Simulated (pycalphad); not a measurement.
Source of the numbers: pycalphad with the COST 507 light-alloy database (1999); pressure 1 atm. The database dates from 1999; later assessments differ in places, in temperatures and in the compounds included.

Molar enthalpy of Sn-0.73Al (at.%) in equilibrium (SER reference):

```csv
T (K),H (kJ/mol),phases
650,17.33,LIQUID
630,16.75,LIQUID
610,16.18,LIQUID
590,15.60,LIQUID
570,15.03,LIQUID
550,14.45,LIQUID
530,13.86,LIQUID
520,13.57,LIQUID
510,13.27,LIQUID
500,5.99,BCT_A5
490,5.68,BCT_A5
470,5.06,BCT_A5 + FCC_A1
450,4.42,BCT_A5 + FCC_A1
430,3.80,BCT_A5 + FCC_A1
410,3.19,BCT_A5 + FCC_A1
390,2.59,BCT_A5 + FCC_A1
370,2.01,BCT_A5 + FCC_A1
350,1.44,BCT_A5 + FCC_A1
330,0.88,BCT_A5 + FCC_A1
310,0.33,BCT_A5 + FCC_A1
```

Cooling from 510 K to 500 K, across the freezing range, releases 7.3 kJ/mol, or 61.7 J/g. The slope is 30 J/(mol K) in the liquid and 31 J/(mol K) just below the solidus, where it includes any heat of precipitation. Liquidus 504 K, solidus 503 K. Changes were sought between steps of 10 K, so a narrower field can be missed.

FCC_A1 is fcc; BCT_A5 is bct (Sn).
